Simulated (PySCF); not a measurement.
Ligand exchange on a metal centre used in film growth or etching (Zr N(CH3)2-Br). Gas-phase values, no solvent. One relaxed conformer stands for each flexible species; it need not be the lowest.

Calculation: PBE-D3(BJ)/def2-TZVP // PBE-D3(BJ)/def2-SVP run with PySCF. 

```tsv
species	mean distance from the central atom to its bonded neighbours (Å)	HOMO–LUMO gap (eV)
1 of 4 N(CH3)2 replaced by Br ([Zr(N(CH3)2)3(Br)])	2.495	4.05
2 of 4 N(CH3)2 replaced by Br ([Zr(N(CH3)2)2(Br)2])	2.496	3.37
3 of 4 N(CH3)2 replaced by Br ([Zr(N(CH3)2)(Br)3])	2.484	3.09
4 of 4 N(CH3)2 replaced by Br	2.482	4.03
```
